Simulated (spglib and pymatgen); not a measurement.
A powder of SrCuSi is hexagonal.

Simulated powder pattern, Cu Kα, λ = 1.54184 Å (kinematic, ideal powder, no thermal factors, no anomalous dispersion; the 18 strongest lines at most, above 1 %, up to 2θ = 90°):

| 2θ (°) | I/Imax (%) |
|---|---|
| 25.15 | 7.1 |
| 26.92 | 9.7 |
| 31.68 | 100 |
| 38.44 | 3.9 |
| 38.45 | 18 |
| 44.31 | 36 |
| 46.50 | 2.9 |
| 51.62 | 1.1 |
| 52.61 | 1.5 |
| 55.49 | 20 |
| 55.50 | 1.2 |
| 60.08 | 29 |
| 65.34 | 12 |
| 73.61 | 16 |
| 81.56 | 5.6 |
| 82.36 | 6.1 |
| 82.38 | 1.8 |
| 83.13 | 1.2 |

### Question
Index the lines and give the lattice centring and cell parameters.

### Answer
Centring P, a = b = 4.089 Å, c = 9.365 Å, α = β = 90.00°, γ = 120.00°. Lines: 25.15° (1 0 -1 0), 26.92° (1 0 -1 1), 31.68° (1 0 -1 2), 38.44° (1 0 -1 3), 38.45° (0004), 44.31° (1 1 -2 0), 46.50° (1 0 -1 4), 51.62° (2 0 -2 0), 52.61° (2 0 -2 1), 55.49° (2 0 -2 2), 55.50° (1 0 -1 5), 60.08° (1 1 -2 4)+(2 0 -2 3), 65.34° (1 0 -1 6), 73.61° (2 1 -3 2), 81.56° (3 0 -3 0), 82.36° (2 0 -2 6), 82.38° (0008), 83.13° (2 1 -3 4). The structure behind the pattern has space group P6₃/mmc (No. 194); the lines alone need not fix it.

Coordinates from mp-1206169 of the Materials Project (computed, not measured). Worked out with spglib and pymatgen to 0.01 Å.
